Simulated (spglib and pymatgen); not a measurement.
Space group Fm-3m (No. 225); a = 8.634 Å, b = 8.634 Å, c = 8.634 Å, α = 90.00°, β = 90.00°, γ = 90.00°

```
atom  site  symmetry       x       y       z
----  ----  --------  ------  ------  ------
Ca      4b      m-3m  0.5000  0.5000  0.5000
Pb      4a      m-3m  0.0000  0.0000  0.0000
F      24e      4m.m  0.0000  0.0000  0.2399
```

Question: With the formal charges Ca +2, Pb +4, F -1, give the electrostatic site potentials and the Ewald energy per formula unit.

Answer: Ewald energy -128.03 eV per CaPbF6 (-12353 kJ/mol). Potentials: Ca (4b) -20.41 V, Pb (4a) -34.59 V, F (24e) 12.81 V (zero of potential: the cell average). This is the point-charge term alone, without repulsion, polarisation or covalency.

The structure is the DFT-relaxed one (GGA, GGA+U or r2SCAN) of Materials Project entry mp-20463. By spglib and pymatgen, symprec 0.01 Å.
